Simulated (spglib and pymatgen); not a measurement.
LiFeP$_{2}$O$_{7}$ in C2

Space group C2 (No. 5); a = 6.607 Å, b = 8.222 Å, c = 4.566 Å, α = 90.00°, β = 103.77°, γ = 90.00°

```csv
atom,site,symmetry,x,y,z
Li,2a,2,0.0000,0.7507,0.0000
Fe,2a,2,0.0000,0.1264,0.0000
P,4c,1,0.2074,0.4604,0.4100
O,4c,1,0.1675,0.2952,0.2550
O,4c,1,0.1281,0.9446,0.2902
O,4c,1,0.2471,0.5957,0.1975
O,2b,2,0.5000,0.0258,0.5000
```

Q: Expand the sites to the full conventional cell.

A: 22 atoms, in fractional coordinates:

```tsv
atom	x	y	z
Li	0.0000	0.7507	0.0000
Li	0.5000	0.2507	0.0000
Fe	0.0000	0.1264	0.0000
Fe	0.5000	0.6264	0.0000
P	0.2074	0.4604	0.4100
P	0.2926	0.9604	0.5900
P	0.7074	0.9604	0.4100
P	0.7926	0.4604	0.5900
O	0.1675	0.2952	0.2550
O	0.3325	0.7952	0.7450
O	0.6675	0.7952	0.2550
O	0.8325	0.2952	0.7450
O	0.1281	0.9446	0.2902
O	0.3719	0.4446	0.7098
O	0.6281	0.4446	0.2902
O	0.8719	0.9446	0.7098
O	0.2471	0.5957	0.1975
O	0.2529	0.0957	0.8025
O	0.7471	0.0957	0.1975
O	0.7529	0.5957	0.8025
O	0.0000	0.5258	0.5000
O	0.5000	0.0258	0.5000
```

Coordinates from mp-26181 of the Materials Project (computed, not measured). Analysis: spglib and pymatgen, 0.01 Å.
